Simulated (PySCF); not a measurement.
Gas-phase reaction: 4 SnH3Cl ⇌ SnCl4 + 3 SnH4

Energies from PySCF (xtb for GFN2), thermal terms from the rigid-rotor harmonic-oscillator model, ideal gas at 1 bar. † marks an energy on the PBE0/def2-TZVP geometry and frequencies; other levels use their own. CCSD(T) freezes the core. All species are closed-shell singlets. Sn: scalar-relativistic def2 core potential, no spin-orbit coupling. SnH3Cl: computed as isolated molecules; such fragments, hydroxides, amides, oligomers or adducts are transient or little studied in the gas. CCSD(T) isn't extrapolated to the basis-set limit.

```json
[
 {"level": "BLYP/def2-TZVP†", "ΔH°(298 K), kJ": "(withheld)"},
 {"level": "CCSD(T)/def2-TZVPP†", "ΔH°(298 K), kJ": "(withheld)"},
 {"level": "GFN2-xTB", "ΔH°(298 K), kJ": "-9"},
 {"level": "PBE/def2-TZVP†", "ΔH°(298 K), kJ": "16"},
 {"level": "PBE0/def2-QZVP†", "ΔH°(298 K), kJ": "(withheld)"},
 {"level": "PBE0/def2-TZVP", "ΔH°(298 K), kJ": "21"}
]
```

Q: Complete the blanks.

A: 
- BLYP/def2-TZVP†, ΔH°(298 K), kJ: 21
- CCSD(T)/def2-TZVPP†, ΔH°(298 K), kJ: 12
- PBE0/def2-QZVP†, ΔH°(298 K), kJ: 23
